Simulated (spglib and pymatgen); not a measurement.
A powder of La₆Mg₂₃Sb is cubic.

Simulated powder pattern, Cu Kα, λ = 1.54184 Å (kinematic, ideal powder, no thermal factors, no anomalous dispersion; the 18 strongest lines at most, above 1 %, up to 2θ = 90°):

```
2θ (°)  I/Imax (%)
------  ----------
10.43           33
12.05           33
20.94           38
24.23           49
27.14           31
29.79           12
31.64           72
34.53          100
36.69           21
44.01           24
44.46           12
47.53           16
50.86           11
52.87           12
54.04           15
55.97           12
61.86           18
65.73           27
```

Question: What lattice and cell parameters give these lines?

Answer: With 1/d² = (h² + k² + l²)/a², the values of sin²θ stand in the ratios 3 : 4 : 12 : 16 : 20 : 24 : 27 : 32 : 36 : 51 : 52 : 59 : 67 : 72 : 75 : 80 : 96 : 107. Centring F, a = b = c = 14.6947 Å, α = β = γ = 90.00°. Lines: 10.43° (111), 12.05° (200), 20.94° (222), 24.23° (400), 27.14° (420), 29.79° (422), 31.64° (511)+(333), 34.53° (440), 36.69° (600)+(442), 44.01° (551)+(711), 44.46° (640), 47.53° (553)+(731), 50.86° (733), 52.87° (822)+(660), 54.04° (555)+(751), 55.97° (840), 61.86° (844), 65.73° (951)+(773). The structure behind the pattern has space group Fm-3m (No. 225); the lines alone need not fix it.

The structure is the DFT-relaxed one (GGA, GGA+U or r2SCAN) of Materials Project entry mp-1192585. Analysis: spglib and pymatgen, 0.01 Å.
